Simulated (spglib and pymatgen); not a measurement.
Simulated powder pattern, Cu Kα, λ = 1.54184 Å (kinematic, ideal powder, no thermal factors, no anomalous dispersion; the 14 strongest lines at most, above 1 %, up to 2θ = 90°):

| 2θ (°) | I/Imax (%) |
|---|---|
| 35.57 | 100 |
| 38.22 | 41 |
| 46.99 | 12 |
| 55.16 | 15 |
| 62.11 | 21 |
| 67.38 | 32 |
| 75.32 | 12 |
| 79.77 | 10 |
| 81.81 | 4.9 |

Task: Pick the candidate that matches the pattern.
(A) HfN, Fm-3m (No. 225), a = b = c = 4.5117 Å, α = β = γ = 90.00°
(B) Hf2Hg, I4/mmm (No. 139), a = b = 3.3301 Å, c = 11.6031 Å, α = β = γ = 90.00°
(C) HgSe, F-43m (No. 216), a = b = c = 6.1927 Å, α = β = γ = 90.00°
(D) HgS, F-43m (No. 216), a = b = c = 5.9393 Å, α = β = γ = 90.00°

Result: B, Hf2Hg, I4/mmm (No. 139), a = b = 3.3301 Å, c = 11.6031 Å, α = β = γ = 90.00°

Other candidates: HfN, DFT-relaxed, Materials Project mp-2828; HgS, DFT-relaxed, Materials Project mp-1123; HgSe, DFT-relaxed, Materials Project mp-820.

Structure: Materials Project mp-1018154, relaxed with DFT. By spglib and pymatgen, symprec 0.01 Å.
